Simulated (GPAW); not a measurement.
**Worked example: self-consistent single point of NaLi2IrF6 (P1, 10 atoms in the cell) in GPAW**

Method: PBEsol, GPAW PAW datasets PBEsol (made by gpaw-setup) (plane waves; GPAW 25.7.0).

Input as run:

```python
from ase import Atoms
from ase.units import GPa
from gpaw import GPAW, PW

atoms = Atoms(['Na', 'Li', 'Li', 'Ir', 'F', 'F', 'F', 'F', 'F', 'F'],
              cell=[[0.000000, 4.169645, 4.169645],
                    [4.169645, 0.000000, 4.169645],
                    [4.169645, 4.169645, 0.000000]],
              scaled_positions=[[0.507201, 0.498130, 0.490416],
                                [0.245284, 0.253545, 0.248551],
                                [0.750213, 0.752068, 0.747749],
                                [-0.006087, -0.008940, 0.002887],
                                [0.244639, 0.240771, 0.760116],
                                [0.760931, 0.768894, 0.235355],
                                [0.758060, 0.239250, 0.246476],
                                [0.239330, 0.758302, 0.767456],
                                [0.244329, 0.756462, 0.242159],
                                [0.756100, 0.241519, 0.758835]],
              pbc=True)

calc = GPAW(mode=PW(900),
            xc='PBEsol',
            kpts=(3, 3, 3),
            occupations={'name': 'methfessel-paxton', 'width': 0.02, 'order': 0},
            nbands=-4,
            convergence={'bands': -2},
            symmetry={'symmorphic': False, 'tolerance': 0.0005},
            maxiter=120)

atoms.calc = calc

energy = atoms.get_potential_energy()
print('Energy (eV):', round(energy, 6))
forces = atoms.get_forces()
print('Forces (eV/Ang):')
print(forces.round(5))
stress = atoms.get_stress()
print('Stress (GPa, Voigt):', (stress / GPa).round(4))
```

Log, with long lists cut:

```
Input parameters:
  convergence: {bands: -2}
  kpts: [3 3 3]
  maxiter: 120
  mode: {ecut: 900.0000000000001,
         name: pw}
  nbands: -4
  occupations: {name: methfessel-paxton,
                order: 0,
                width: 0.02}
  symmetry: {symmorphic: False,
             tolerance: 0.0005}
  xc: PBEsol

species:
  Na:
    name: Sodium
    Z: 11.0
    valence: 7
    core: 4
    charge: 0.0
    file: Na.PBEsol.gz

    # Using partial waves for Na as LCAO basis

  Li:
    name: Lithium
    Z: 3.0
    valence: 1
    core: 2
    charge: 0.0
    file: Li.PBEsol.gz

    # Using partial waves for Li as LCAO basis

  Ir:
    name: Iridium
    Z: 77.0
    valence: 15
    core: 62
    charge: 0.0
    file: Ir.PBEsol.gz

    # Using partial waves for Ir as LCAO basis

  F:
    name: Fluorine
    Z: 9.0
    valence: 7
    core: 2
    charge: 0.0
    file: F.PBEsol.gz

    # Using partial waves for F as LCAO basis

Reference energy: -505394.014958  # eV

Spin-paired calculation

Convergence criteria:
 Maximum [total energy] change in last 3 cyles: 0.0005 eV / valence electron
 Maximum integral of absolute [dens]ity change: 0.0001 electrons / valence electron
 Maximum integral of absolute [eigenst]ate change: 4e-08 eV^2 / valence electron
 Maximum number of scf [iter]ations: 120

Symmetries present (total): 1
Symmetries with fractional translations: 0
27 k-points: 3 x 3 x 3 Monkhorst-Pack grid
14 k-points in the irreducible part of the Brillouin zone
       k-points in crystal coordinates                weights
   0:     0.00000000    0.00000000    0.00000000          1/27
   1:     0.00000000    0.00000000    0.33333333          2/27
   2:     0.00000000    0.33333333   -0.33333333          2/27
   3:     0.00000000    0.33333333    0.00000000          2/27
   4:     0.00000000    0.33333333    0.33333333          2/27
   5:     0.33333333   -0.33333333   -0.33333333          2/27
   6:     0.33333333   -0.33333333    0.00000000          2/27
   7:     0.33333333   -0.33333333    0.33333333          2/27
   8:     0.33333333    0.00000000   -0.33333333          2/27
   9:     0.33333333    0.00000000    0.00000000          2/27
          ...
  13:     0.33333333    0.33333333    0.33333333          2/27

Wave functions: Plane wave expansion
  Cutoff energy: 900.000 eV
  Number of coefficients (min, max): 8868, 8932
  Pulay-stress correction: 0.000000 eV/Ang^3 (de/decut=0.000000)

Occupation numbers: Methfessel-Paxton:
  width: 0.0200  # eV
  order: 0

Eigensolver

Densities:
  Coarse grid: 42*42*42 grid
  Fine grid: 84*84*84 grid
  Total Charge: 0.000000

Density mixing:
  Method: separate
  Backend: pulay
  Linear mixing parameter: 0.05
  old densities: 5
  Damping of long wavelength oscillations: 50

Hamiltonian:
  XC and Coulomb potentials evaluated on a 84*84*84 grid
  External potential:
    NoExternalPotential

XC parameters: PBEsol with 2 nearest neighbor stencil

Number of atoms: 10
Number of atomic orbitals: 51
Number of bands in calculation: 37
Number of valence electrons: 66
Bands to converge: 35

Density initialized from atomic densities
  37 bands from LCAO basis set

Atomic positions and initial magnetic moments

Positions:
   0 Na     4.121886    4.159709    4.191873    ( 0.0000,  0.0000,  0.0000)
   1 Li     2.093562    2.059117    2.079940    ( 0.0000,  0.0000,  0.0000)
   2 Li     6.253704    6.245970    6.263978    ( 0.0000,  0.0000,  0.0000)
   3 Ir    -0.025239   -0.013343   -0.062657    ( 0.0000,  0.0000,  0.0000)
   4 F      4.173343    4.189472    2.023987    ( 0.0000,  0.0000,  0.0000)
   5 F      4.187362    4.154159    6.378827    ( 0.0000,  0.0000,  0.0000)
   6 F      2.025305    4.188559    4.158429    ( 0.0000,  0.0000,  0.0000)
   7 F      6.361869    4.197940    4.159771    ( 0.0000,  0.0000,  0.0000)
   8 F      4.163895    2.028482    4.172943    ( 0.0000,  0.0000,  0.0000)
   9 F      4.171121    6.316741    4.159717    ( 0.0000,  0.0000,  0.0000)

Unit cell:
           periodic     x           y           z      points  spacing
  1. axis:    yes    0.000000    4.169645    4.169645    42     0.1146
  2. axis:    yes    4.169645    0.000000    4.169645    42     0.1146
  3. axis:    yes    4.169645    4.169645    0.000000    42     0.1146

  Lengths:   5.896769   5.896769   5.896769
  Angles:   60.000000  60.000000  60.000000

Effective grid spacing dv^(1/3) = 0.1251

     iter     time        total  log10-change:
                         energy   eigst   dens
iter:   1 --:--:--   -49.650792   -0.14
iter:   2 --:--:--   -48.969008   -1.24  -1.17
iter:   3 --:--:--   -47.198845   -0.35  -1.22
iter:   4 --:--:--   -47.244571   -0.73  -1.44
iter:   5 --:--:--   -47.333805   -0.93  -1.57
iter:   6 --:--:--   -47.192766   -0.95  -2.07
iter:   7 --:--:--   -47.125035   -2.02  -1.92
iter:   8 --:--:--   -47.048176   -1.41  -2.07
iter:   9 --:--:--   -47.056683   -2.61  -2.78
iter:  10 --:--:--   -47.047572c  -3.06  -2.55
iter:  11 --:--:--   -47.045316c  -2.92  -2.77
iter:  12 --:--:--   -47.045567c  -3.71  -3.42
iter:  13 --:--:--   -47.045464c  -4.08  -3.42
iter:  14 --:--:--   -47.045468c  -4.32  -3.43
iter:  15 --:--:--   -47.045635c  -4.12  -3.62
iter:  16 --:--:--   -47.045546c  -3.60  -3.34
iter:  17 --:--:--   -47.045401c  -4.69  -3.44
iter:  18 --:--:--   -47.045405c  -5.39  -4.12c
iter:  19 --:--:--   -47.045411c  -5.17  -4.18c
iter:  20 --:--:--   -47.045410c  -5.00  -3.95
iter:  21 --:--:--   -47.045406c  -7.12  -4.15c
iter:  22 --:--:--   -47.045421c  -4.88  -4.27c
iter:  23 --:--:--   -47.045407c  -5.05  -3.91
iter:  24 --:--:--   -47.045404c  -6.88  -4.35c
iter:  25 --:--:--   -47.045404c  -6.79  -4.85c
iter:  26 --:--:--   -47.045404c  -7.00  -5.21c
iter:  27 --:--:--   -47.045404c  -7.64c -4.90c

Converged after 27 iterations.

Dipole moment: (0.832640, 0.396115, 2.076971) |e|*Ang

Energy contributions relative to reference atoms: (reference = -505394.014958)

Kinetic:        +48.917795
Potential:      -47.049483
External:        +0.000000
XC:             -48.563622
Entropy (-ST):   +0.000000
Local:           -0.350095
SIC:             +0.000000
--------------------------
Free energy:    -47.045404
Extrapolated:   -47.045404

Showing only first 2 kpts
 Kpt  Band  Eigenvalues  Occupancy
  0    31      1.79240    2.00000
  0    32      1.85364    2.00000
  0    33      3.66010    0.00000
  0    34      4.68170    0.00000

  1    31      1.87954    2.00000
  1    32      1.94870    2.00000
  1    33      4.56449    0.00000
  1    34      4.67240    0.00000

Fermi level: 2.99094

Gap: 1.620 eV
Transition (v -> c):
  (s=0, k=11, n=32, [0.33, 0.33, -0.33]) -> (s=0, k=0, n=33, [0.00, 0.00, 0.00])
Direct/indirect transitions are different
Direct gap: 1.806 eV
Transition at: (s=0, k=0, n=32, [0.00, 0.00, 0.00])
Energy (eV): -47.045404

Forces in eV/Ang:
  0 Na    0.36734    0.05949   -0.07628
  1 Li   -0.04668   -0.03778    0.01325
  2 Li    0.01297   -0.04590    0.00668
  3 Ir    1.63984    0.67596    3.61622
  4 F    -0.09191   -0.04882   -1.09380
  5 F    -0.06565   -0.02297   -1.80541
  6 F    -1.02299   -0.05713   -0.15438
  7 F    -0.65590   -0.06468   -0.15853
  8 F    -0.05768   -0.93057   -0.20349
  9 F    -0.07940    0.47238   -0.14438

Stress tensor:
     0.020047     0.000601     0.001432
     0.000601     0.031583     0.000309
     0.001432     0.000309     0.010892
Stress (GPa, Voigt): [3.2118 5.0602 1.745  0.0495 0.2295 0.0963]
```

The run converged in 27 iterations. GPAW prints stress with tension positive.

At such cutoffs GPAW's stress carries a finite-basis (Pulay) error, which enters relaxed cells too; its log prints stress with tension positive.

The starting cell comes from a database of computed structures (which also holds hypothetical and non-ambient phases and stackings), without a prior relaxation at this level. Its atoms were displaced at random from the sites of space group no. 225. Spin-orbit coupling is off. Forces in this geometry exceed 1 eV/Å.

Cost on one core of a shared machine: roughly 3 min.
